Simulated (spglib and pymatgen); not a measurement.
# NaAlCdF6 in Pnma

Space group Pnma (No. 62); a = 12.696 Å, b = 3.699 Å, c = 10.116 Å, α = 90.00°, β = 90.00°, γ = 90.00°

| atom | site | symmetry | x | y | z |
|---|---|---|---|---|---|
| Na | 4c | .m. | 0.4148 | 0.2500 | 0.3257 |
| Al | 4c | .m. | 0.1643 | 0.7500 | 0.1800 |
| Cd | 4c | .m. | 0.1203 | 0.2500 | 0.5001 |
| F | 4c | .m. | 0.1436 | 0.7500 | 0.3603 |
| F | 4c | .m. | 0.4576 | 0.2500 | 0.0981 |
| F | 4c | .m. | 0.0269 | 0.7500 | 0.1449 |
| F | 4c | .m. | 0.1992 | 0.7500 | 0.0047 |
| F | 4c | .m. | 0.1928 | 0.2500 | 0.7134 |
| F | 4c | .m. | 0.1662 | 0.2500 | 0.1864 |

**Question.** Do the factor-group analysis of the Γ-point phonons.

**Answer.** Point group mmm, 36 atoms in the primitive cell, 108 modes. Γ = 18Ag + 9B1g + 18B2g + 9B3g + 9Au + 18B1u + 9B2u + 18B3u. Acoustic: B1u + B2u + B3u. IR active: 17B1u + 8B2u + 17B3u. Raman active: 18Ag + 9B1g + 18B2g + 9B3g. Silent: 9Au. (Labels as in phonopy's character tables, standard setting.)

**Question.** State what symmetry allows for the dielectric, piezoelectric and elastic tensors.

**Answer.** 
| Property | Value |
|---|---|
| Point group | mmm |
| Centre of inversion | yes |
| Chiral (Sohncke) group | no |
| Spontaneous polarisation | forbidden |
| Dielectric tensor | 3 independent; non-zero ε11, ε22, ε33 |
| Piezoelectric tensor | all zero |
| Elastic tensor | 9 independent; non-zero C11, C12, C13, C22, C23, C33, C44, C55, C66 |

(Cartesian frame: a along x, b in the xy plane; Voigt indices.)

Structure: Materials Project mp-555048, relaxed with DFT. By spglib and pymatgen, symprec 0.01 Å.
